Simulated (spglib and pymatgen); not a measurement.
Space group Pmn2₁ (No. 31); a = 6.0575 Å, b = 5.2020 Å, c = 4.8134 Å, α = 90.00°, β = 90.00°, γ = 90.00°

```csv
atom,site,symmetry,x,y,z
Li,2a,m..,0.5000,0.1579,0.0097
Li,4b,1,0.2485,0.6723,0.0091
P,2a,m..,0.0000,0.1746,0.0010
O,4b,1,0.2087,0.3132,0.1079
O,2a,m..,0.0000,0.8935,0.1031
O,2a,m..,0.0000,0.1802,0.6811
```

**Question.** Generate every atomic position in the conventional cell.

**Answer.** 16 atoms, in fractional coordinates:

| atom | x | y | z |
|---|---|---|---|
| Li | 0.0000 | 0.8421 | 0.5097 |
| Li | 0.5000 | 0.1579 | 0.0097 |
| Li | 0.2485 | 0.6723 | 0.0091 |
| Li | 0.2515 | 0.3277 | 0.5091 |
| Li | 0.7485 | 0.3277 | 0.5091 |
| Li | 0.7515 | 0.6723 | 0.0091 |
| P | 0.0000 | 0.1746 | 0.0010 |
| P | 0.5000 | 0.8254 | 0.5010 |
| O | 0.2087 | 0.3132 | 0.1079 |
| O | 0.2913 | 0.6868 | 0.6079 |
| O | 0.7087 | 0.6868 | 0.6079 |
| O | 0.7913 | 0.3132 | 0.1079 |
| O | 0.0000 | 0.8935 | 0.1031 |
| O | 0.5000 | 0.1065 | 0.6031 |
| O | 0.0000 | 0.1802 | 0.6811 |
| O | 0.5000 | 0.8198 | 0.1811 |

The structure is the DFT-relaxed one (GGA, GGA+U or r2SCAN) of Materials Project entry mp-13725. (spglib and pymatgen; tolerance 0.01 Å.)
